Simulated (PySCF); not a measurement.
Gas-phase reaction: ZnI2 + 2 H → Zn + 2 HI

Energies from PySCF (xtb for GFN2), thermal terms from the rigid-rotor harmonic-oscillator model, ideal gas at 1 bar. † marks an energy on the PBE0/def2-TZVP geometry and frequencies; other levels use their own. CCSD(T) freezes the core. Open shells (unrestricted): H (multiplicity 2); the rest are closed-shell singlets. GFN2 has no spin-polarisation term. I: scalar-relativistic def2 core potential, no spin-orbit coupling. Zn: all electrons, no relativistic terms. CCSD(T) isn't extrapolated to the basis-set limit; its ΔH°(298 K) is -177.8 kJ in def2-SVP and -319.7 kJ in def2-TZVPP. The harmonic model lacks anharmonicity and excited electronic states, which grow with temperature; levels with a mode under 35 cm⁻¹ are left out. Soft modes under 120 cm⁻¹ make the harmonic entropy rough for ZnI2.

ΔH° and ΔS° at 298 K: CCSD(T)/def2-SVP† -178 kJ, 28 J/K; CCSD(T)/def2-TZVPP† -320 kJ, 28 J/K; GFN2-xTB -256 kJ, 16 J/K; M06-2X/def2-TZVP† -141 kJ, 28 J/K; PBE/def2-SVP -149 kJ, 28 J/K; PBE/def2-TZVP† -174 kJ, 28 J/K.

Problem. With the heat capacities included, give log10 K (1 bar) at 500, 600, 800, 1200, 2500 K from CCSD(T)/def2-SVP†, CCSD(T)/def2-TZVPP†, GFN2-xTB, M06-2X/def2-TZVP†, PBE/def2-SVP, PBE/def2-TZVP†.

Solution. 
| T (K) | CCSD(T)/def2-SVP† | CCSD(T)/def2-TZVPP† | GFN2-xTB | M06-2X/def2-TZVP† | PBE/def2-SVP | PBE/def2-TZVP† |
|---|---|---|---|---|---|---|
| 500 | 19.9 | 34.7 | 27.5 | 16.1 | 16.9 | 19.5 |
| 600 | 16.7 | 29.1 | 22.9 | 13.5 | 14.2 | 16.4 |
| 800 | 12.7 | 21.9 | 17.1 | 10.3 | 10.8 | 12.4 |
| 1200 | 8.5 | 14.7 | 11.2 | 6.9 | 7.2 | 8.3 |
| 2500 | 3.9 | 6.8 | 4.9 | 3.1 | 3.3 | 3.8 |
